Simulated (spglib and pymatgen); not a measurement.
Space group Pnma (No. 62); a = 7.3795 Å, b = 4.6239 Å, c = 7.9054 Å, α = 90.00°, β = 90.00°, γ = 90.00°

```tsv
atom	site	symmetry	x	y	z
Ca	4c	.m.	0.0179	0.7500	0.1880
Sn	4c	.m.	0.3299	0.2500	0.0775
Pt	4c	.m.	0.2068	0.2500	0.3990
```

All Pt atoms are moved by 0.15 Å along [110], the rest is kept.

Problem. Give the symmetry of the changed crystal and its independent sites.

Solution. Monoclinic, point group m (order 2, from 8), Pearson symbol mP12. (No energy is implied.) Sites in one of the equivalent settings:

Space group Pc (No. 7); a = 4.6239 Å, b = 7.9054 Å, c = 7.3795 Å, α = 90.00°, β = 90.00°, γ = 90.00°

```tsv
atom	site	symmetry	x	y	z
Ca	2a	1	0.7500	0.5620	0.0179
Ca	2a	1	0.2500	0.0620	0.4821
Sn	2a	1	0.7500	0.1725	0.1701
Sn	2a	1	0.2500	0.6725	0.3299
Pt	2a	1	0.7328	0.1490	0.7760
Pt	2a	1	0.2328	0.3510	0.1896
```

The structure is the DFT-relaxed one (GGA, GGA+U or r2SCAN) of Materials Project entry mp-1102040. (spglib and pymatgen; tolerance 0.01 Å.)
